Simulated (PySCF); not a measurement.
Homolysis of single bonds, series Al CH3-NH2. All species are isolated molecules in the gas phase. Strings in code marks are SMILES.

The numbers are results of PBE-D3(BJ)/def2-TZVP // B3LYP-D3(BJ)/def2-TZVP (PySCF), not measurements. 

```json
[
 {"species": "whole molecule (`[CH3][Al]([CH3])[CH3]`)", "dipole moment (D)": "0.01"},
 {"species": "radical fragment (`[CH3]`)", "dipole moment (D)": "0.00"},
 {"species": "whole molecule (`[CH3][Al]([CH3])[NH2]`)", "dipole moment (D)": "?"},
 {"species": "radical fragment (`[Al]([CH3])[NH2]`)", "dipole moment (D)": "0.91"},
 {"species": "radical fragment (`[NH2]`)", "dipole moment (D)": "1.90"},
 {"species": "whole molecule (`[NH2][Al]([NH2])[CH3]`)", "dipole moment (D)": "0.64"},
 {"species": "radical fragment (`[NH2][Al][NH2]`)", "dipole moment (D)": "?"},
 {"species": "whole molecule (`[NH2][Al]([NH2])[NH2]`)", "dipole moment (D)": "0.00"}
]
```

Problem. Some entries are withheld; supply them.

Solution. 
- whole molecule (`[CH3][Al]([CH3])[NH2]`), dipole moment (D): 0.70
- radical fragment (`[NH2][Al][NH2]`), dipole moment (D): 0.90
